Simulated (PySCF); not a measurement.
Gas-phase reaction: 3 AsH2 + 2 N ⇌ 3 As + 2 NH3

Computed with PySCF (xtb for GFN2) and rigid-rotor harmonic-oscillator thermochemistry at 1 bar. † marks an energy on the PBE0/def2-TZVP geometry and frequencies; other levels use their own. MP2 freezes the core. 6-31G* has spherical d functions here. Open shells (unrestricted): AsH2 (multiplicity 2), N (multiplicity 4), As (multiplicity 4); the rest are closed-shell singlets. GFN2 has no spin-polarisation term. B3LYP is the form with VWN-RPA correlation. As: all electrons, no relativistic terms. AsH2: computed as isolated molecules; such fragments, hydroxides, amides, oligomers or adducts are transient or little studied in the gas. MP2 isn't extrapolated to the basis-set limit.

| level | ΔH°(298 K), kJ |
|---|---|
| B3LYP/6-31G* | ___ |
| BLYP/def2-TZVP† | ___ |
| GFN2-xTB | -858 |
| HF/6-31G* | -380 |
| HF/def2-TZVP† | -412 |
| M06-2X/def2-TZVP† | -652 |
| MP2/def2-SVP† | ___ |
| MP2/def2-TZVPP† | -704 |
| PBE0/def2-QZVP† | -650 |
| r2SCAN/def2-TZVP† | ___ |

Q: Some entries are withheld; supply them.

A: 
- B3LYP/6-31G*, ΔH°(298 K), kJ: -564
- BLYP/def2-TZVP†, ΔH°(298 K), kJ: -610
- MP2/def2-SVP†, ΔH°(298 K), kJ: -667
- r2SCAN/def2-TZVP†, ΔH°(298 K), kJ: -576
